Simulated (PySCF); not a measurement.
Gas-phase reaction: 3 SiCl2F2 = 2 SiF3 + 4 Cl + SiCl2

Computed with PySCF (xtb for GFN2) and rigid-rotor harmonic-oscillator thermochemistry at 1 bar. † marks an energy on the PBE0/def2-TZVP geometry and frequencies; other levels use their own. MP2 and CCSD(T) freeze the core. Open shells (unrestricted): SiF3 (multiplicity 2), Cl (multiplicity 2, electronic degeneracy 6); the rest are closed-shell singlets. GFN2 has no spin-polarisation term. Spin-orbit splitting is ignored; it lowers the true energy and changes the entropy of Cl. MP2 isn't extrapolated to the basis-set limit; its ΔH°(298 K) is 1651.3 kJ in def2-SVP and 1763.3 kJ in def2-TZVPP. CCSD(T) isn't extrapolated to the basis-set limit; its ΔH°(298 K) is 1581.6 kJ in def2-SVP and 1678.4 kJ in def2-TZVPP. The harmonic model lacks anharmonicity and excited electronic states, which grow with temperature; levels with a mode under 35 cm⁻¹ are left out.

| level | ΔE electronic, kJ | ΔH°(298 K), kJ | ΔS°(298 K), J/K | ΔG°(1200 K), kJ |
|---|---|---|---|---|
| CCSD(T)/def2-TZVPP† | 1693 | 1678 | 552 | 1020 |
| GFN2-xTB | 1592 | 1581 | 532 | 947 |
| HF/def2-TZVP† | 1348 | 1333 | 552 | 674 |
| M06-2X/def2-TZVP† | 1725 | 1710 | 552 | 1051 |
| MP2/def2-SVP† | 1666 | 1651 | 552 | 992 |
| PBE/def2-SVP | 1692 | 1677 | 549 | 1022 |
| PBE0/def2-QZVP† | 1705 | 1691 | 552 | 1032 |
| PBE0/def2-SVP† | 1693 | 1678 | 552 | 1019 |
| r2SCAN/def2-TZVP† | 1740 | 1726 | 552 | 1067 |
| ωB97M-V/def2-TZVP† | 1765 | 1751 | 552 | 1092 |
| ωB97X-V/def2-TZVP† | 1759 | 1745 | 552 | 1086 |
ΔH° is lowest at HF/def2-TZVP† and highest at ωB97M-V/def2-TZVP†. No reference value is set beside these.
